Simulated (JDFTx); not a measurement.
System: ScZn(100) (Pm-3m bulk; lattice of mp-11566, not re-optimised at this level), 1x1 cell of 5 atoms in 5 planes (Sc outermost, slab composition Sc3Zn2), area 11.12 Å² a face, 6.6 Å between the outermost planes in a cell 22.7 Å high; k mesh 6×6×1, Fermi width 0.01 Ha, no spin polarisation. Whether this polymorph is the ambient one wasn't checked. Neither spin polarisation nor a larger cell was tried.

Profiles through the double layer of this slab, charged, in CANDLE, acetonitrile, 1 M KF; PBE, GBRV ultrasoft potentials, plane waves to 20/100 Ha, a modified build of JDFTx. z is the height above the outermost atoms, φ the plane-averaged electrostatic potential energy of an electron (zero in the bulk liquid), ρ_b the bound charge of solvent and ions, s the cavity shape function (0 in the solid, 1 in the liquid).

```csv
z (Å),n (e/Å³),s,φ (eV),ρ_b (10⁻³ e/Å³)
0.88,0.0866,0.00,-4.123,-0.29
1.35,0.0180,0.00,-2.730,-9.63
1.81,0.0047,0.03,-1.050,-24.42
2.27,0.0011,0.14,-0.531,-7.63
2.74,0.0002,0.28,-0.344,-1.97
3.20,0.0000,0.42,-0.242,-0.93
3.66,0.0000,0.56,-0.177,-0.54
4.13,0.0000,0.70,-0.133,-0.34
4.59,0.0000,0.84,-0.102,-0.23
5.05,0.0000,0.96,-0.081,-0.14
5.52,0.0000,1.00,-0.065,-0.08
5.98,0.0000,1.00,-0.052,-0.06
6.44,0.0000,1.00,-0.042,-0.05
6.91,0.0000,1.00,-0.034,-0.04
7.37,0.0000,1.00,-0.027,-0.03
7.83,0.0000,1.00,-0.022,-0.03
```

Is the electrode positively or negatively charged, and roughly by how much?

Positively: σ = 34.5 μC/cm² per face. The liquid's bound charge is of the opposite sign overall, and far from the surface φ decays with the screening length (2.1 Å).
